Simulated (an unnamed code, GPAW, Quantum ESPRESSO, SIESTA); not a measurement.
**One structure in several programs: NiHO₂ (P1, 4 atoms in the cell)**

Self-consistent single point, at a second geometry (lattice scaled by 0.98). First geometry:

```
CELL_PARAMETERS angstrom
      2.67589    -1.42626     0.00000
      2.67589     1.42626     0.00000
     -1.13547     0.00000     4.40482
ATOMIC_POSITIONS crystal
  Ni 0.00294 0.00115 0.99864
  H  0.49077 0.48696 0.46441
  O  0.40046 0.40571 0.23326
  O  0.60584 0.60618 0.77044
```
Moments meant for the start (each program seeds them in its own way; μB, in the order of the atoms Ni H O O): 2.0 0.0 0.0 0.0.

Shared settings, as the unnamed code writes them: kpoints.mp_grid.grid = 7 7 4; scf.occupations.method = gaussian; scf.occupations.width = 0.136 eV. Potentials and cutoffs stand in the table.

```
code                                                                                                                                 model  ΔF from the first geometry (meV/atom)  pressure (GPa)  largest force (eV/Å)  size of the net moment (μB/atom)       cutoff
----------------  ------------------------------------------------------------------------------------------------------------------------  -------------------------------------  --------------  --------------------  --------------------------------  -----------
unnamed                                                                                                LDA (PW92), PAW files made with PBE                                  -27.4           -4.07                 2.900                              0.24      default
SIESTA            LDA PW92, numerical atomic orbitals DZP, PseudoDojo LDA standard norm-conserving potentials (rewritten from UPF to PSML)                                  -22.6           -1.71                 3.098                              0.24  grid 350 Ry
GPAW                                                                         LDA (Perdew-Wang 92), GPAW PAW datasets LDA (gpaw-data 1.0.1)                                  -21.2               –                 2.884                              0.24       900 eV
Quantum ESPRESSO                                                                       LDA (PZ), GBRV 1.5 ultrasoft (LDA) pseudopotentials                                  -23.8           -2.32                 3.183                              0.24        50 Ry
```

Size of the force on each atom (eV/Å): Sizes of forces hide their directions.

| code | Ni1 | H2 | O3 | O4 |
|---|---|---|---|---|
| unnamed code | 0.307 | 1.553 | 2.900 | 1.585 |
| SIESTA | 0.268 | 1.951 | 3.098 | 1.300 |
| GPAW | 0.311 | 1.640 | 2.884 | 1.476 |
| Quantum ESPRESSO | 0.309 | 1.907 | 3.183 | 1.514 |

A dash marks a value that a program does not give, or that is left out as unsure.

On the unnamed code's run: with one magnetic atom in the cell only a parallel order is possible.

The spread over the programs that give each value: ΔF from the first geometry within 6.2 meV/atom; pressure within 2.36 GPa; largest force within 0.299 eV/Å; size of the net moment within 0.00 μB/atom.

SIESTA uses small atom-centred bases, whose incompleteness enters pressures, forces and empty levels differently from a plane-wave cutoff. The unnamed code's pressure is given at a fixed set of plane waves, as the other plane-wave codes print theirs; with its correction for the finite basis it is -3.33 GPa (the shift of 0.74 GPa shows how far the cutoff is from converged). The pressure of GPAW is left out: its cutoff lies under the one at which its stress was checked. The same LDA comes in different parametrisations, which differ slightly. In the pressure, SIESTA (by 1.48) lies more than 1 GPa from the median of the plane-wave programs.

The shared mesh is coarse (it stands for a supercell whose shortest vector is 18 Å), so the values are not converged in it.

The starting cell comes from a database of computed structures (which also holds hypothetical and non-ambient phases and stackings), without a prior relaxation at this level. Its atoms were displaced at random from the sites of space group no. 8. For this run, on top of that: lattice scaled by 0.98.

Keys are those of the unnamed code.
